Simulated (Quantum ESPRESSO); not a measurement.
Quantum ESPRESSO run on AlH3 (Fd-3m, 16 atoms in the cell): self-consistent single point.

Computed with PBEsol-D3(BJ), GBRV 1.5 ultrasoft (PBESOL) pseudopotentials (plane waves; Quantum ESPRESSO).

```
AlH3
1.0
   -4.48935     0.00000     4.48935
    0.00000     4.48935     4.48935
   -4.48935     4.48935     0.00000
Al H
4 12
Direct
  0.62500   0.12500   0.12500
  0.12500   0.12500   0.62500
  0.12500   0.62500   0.12500
  0.12500   0.12500   0.12500
  0.80509   0.80509   0.19491
  0.05509   0.05509   0.44491
  0.19491   0.19491   0.80509
  0.44491   0.44491   0.05509
  0.19491   0.80509   0.80509
  0.44491   0.05509   0.05509
  0.80509   0.19491   0.19491
  0.05509   0.44491   0.44491
  0.80509   0.19491   0.80509
  0.05509   0.44491   0.05509
  0.19491   0.80509   0.19491
  0.44491   0.05509   0.44491
```

Reference input (self-consistent single point, DFT, PBEsol, plane waves, GBRV 1.5 ultrasoft (PBESOL) pseudopotentials): ecutwfc = 40 Ry; ecutrho = 200 Ry; occupations = fixed; potentials = {Al: al_pbesol_v1.uspp.F.UPF, H: h_pbesol_v1.4.uspp.F.UPF}; K_POINTS = automatic 5 5 5 0 0 0; nbnd = 16; conv_thr = 1e-10 Ry. This run's input differs from it in these lines:

```diff
@@ -17,2 +17,5 @@
     nbnd = 16
+    vdw_corr = 'grimme-d3'
+    dftd3_version = 4
+    dftd3_threebody = .false.
 /
```

Log, with long lists cut:

```
     Self-consistent Calculation

     iteration #  1     ecut=    40.00 Ry     beta= 0.70

     total energy              =     -40.48058101 Ry
     estimated scf accuracy    <       0.69259107 Ry

     iteration #  2     ecut=    40.00 Ry     beta= 0.70

     total energy              =     -40.51319614 Ry
     estimated scf accuracy    <       0.01550401 Ry

     iteration #  3     ecut=    40.00 Ry     beta= 0.70

     total energy              =     -40.51644824 Ry
     estimated scf accuracy    <       0.00037261 Ry

   [... 3 blocks of this kind left out ...]

     iteration #  7     ecut=    40.00 Ry     beta= 0.70

     total energy              =     -40.51651068 Ry
     estimated scf accuracy    <          6.6E-09 Ry

     iteration #  8     ecut=    40.00 Ry     beta= 0.70
     End of self-consistent calculation

     highest occupied, lowest unoccupied level (ev):    -0.0549    3.0454

!    total energy              =     -40.51651068 Ry
     estimated scf accuracy    <          1.5E-11 Ry

     DFT-D3 Dispersion         =      -0.07138596 Ry

     convergence has been achieved in   8 iterations

     Forces acting on atoms (cartesian axes, Ry/au):

     atom    1 type  1   force =    -0.00000000    0.00000000    0.00000000
     atom    2 type  1   force =     0.00000000    0.00000000   -0.00000000
     atom    3 type  1   force =    -0.00000000   -0.00000000   -0.00000000
     atom    4 type  1   force =     0.00000000    0.00000000   -0.00000000
     atom    5 type  2   force =     0.00000000    0.00000000   -0.00443284
     atom    6 type  2   force =     0.00000000    0.00000000   -0.00443284
   [... lines left out ...]

     Total force =     0.015356     Total SCF correction =     0.000001

          total   stress  (Ry/bohr**3)                   (kbar)     P=        3.65
   0.00002483   0.00000000   0.00000000            3.65        0.00        0.00
   0.00000000   0.00002483   0.00000000            0.00        3.65        0.00
   0.00000000   0.00000000   0.00002483            0.00        0.00        3.65

   JOB DONE.
```

The run converged in 8 iterations. Against the reference run the pressure goes from 1.29 to 0.37 GPa, the largest force hardly changes (0.111 to 0.114 eV/Å) and the gap on the mesh stays at 3.100 eV.

The starting cell comes from a database of computed structures (which also holds hypothetical and non-ambient phases and stackings), without a prior relaxation at this level.
